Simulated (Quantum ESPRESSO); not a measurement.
**Effort and miss along a sweep of K_POINTS: CdPd3 (P1, 4 atoms in the cell)**

```
CELL_PARAMETERS angstrom
      3.99697     0.00000     0.00000
      0.00000     3.99697     0.00000
      0.00000     0.00000     3.99697
ATOMIC_POSITIONS crystal
  Cd 0.98449 0.97700 0.97890
  Pd 0.00902 0.50080 0.48946
  Pd 0.49238 0.01108 0.51050
  Pd 0.51411 0.51112 0.02115
```

Level of theory: PBEsol, GBRV 1.5 ultrasoft (PBESOL) pseudopotentials (plane waves; Quantum ESPRESSO).

Base settings: ecutwfc = 40 Ry; ecutrho = 320 Ry; occupations = smearing; smearing = methfessel-paxton; degauss = 0.0073499 Ry; potentials = {Cd: cd_pbesol_v1.uspp.F.UPF, Pd: pd_pbesol_v1.4.uspp.F.UPF}; K_POINTS = automatic 5 5 5 0 0 0; conv_thr = 1e-11 Ry.

Misses are taken against the tightest run, automatic 9 9 9 0 0 0, which need not be fully converged itself. The energy is the free energy per atom.

The count of work is k-points × plane waves × bands × iterations; it is no time, and leaves out set-up, grids and terms that scale otherwise. Core times come from one kind of shared machine and are given to one figure; runs under 30 s give none.

The starting cell comes from a database of computed structures (which also holds hypothetical and non-ambient phases and stackings), without a prior relaxation at this level. Its atoms were displaced at random from the sites of space group no. 221. Spin polarisation is off. In the base run, with a pressure of about -3 GPa the cell is away from its equilibrium volume at this level. In the base run, forces exceed 1 eV/Å.

| K_POINTS | energy less reference (meV/atom) | pressure less reference (GPa) | largest difference in the force on any atom (eV/Å) | count of work / reference | core time / reference (rough) |
|---|---|---|---|---|---|
| automatic 1 1 1 0 0 0 | 2268.12 | 50.45 | 5.088 | 0.0056 | 0.09 |
| automatic 2 2 2 0 0 0 | 169.99 | -0.26 | 0.167 | 0.027 | 0.07 |
| automatic 3 3 3 0 0 0 | -80.55 | -0.88 | 0.083 | 0.041 | 0.08 |
| automatic 4 4 4 0 0 0 | -5.21 | -0.15 | 0.037 | 0.099 | 0.1 |
| automatic 5 5 5 0 0 0 | -5.56 | 0.11 | 0.043 | 0.17 | 0.1 |
| automatic 7 7 7 0 0 0 | 1.48 | 0.16 | 0.013 | 0.50 | 0.5 |
| automatic 8 8 8 0 0 0 | 4.38 | 0.12 | 0.009 | 0.71 | 0.5 |
| automatic 9 9 9 0 0 0 | 0.00 | 0.00 | 0.000 | 1.0 | 1 |

The last two settings still differ by 4.4 meV/atom, so the table cannot show that the reference is converged.

Coarsest setting among those run that, with all tighter ones, holds the energy within 20 meV/atom of the reference: automatic 4 4 4 0 0 0, off by 5.2 meV/atom; it needs 0.099 of the reference's count of work and about 0.1 of the reference's time.
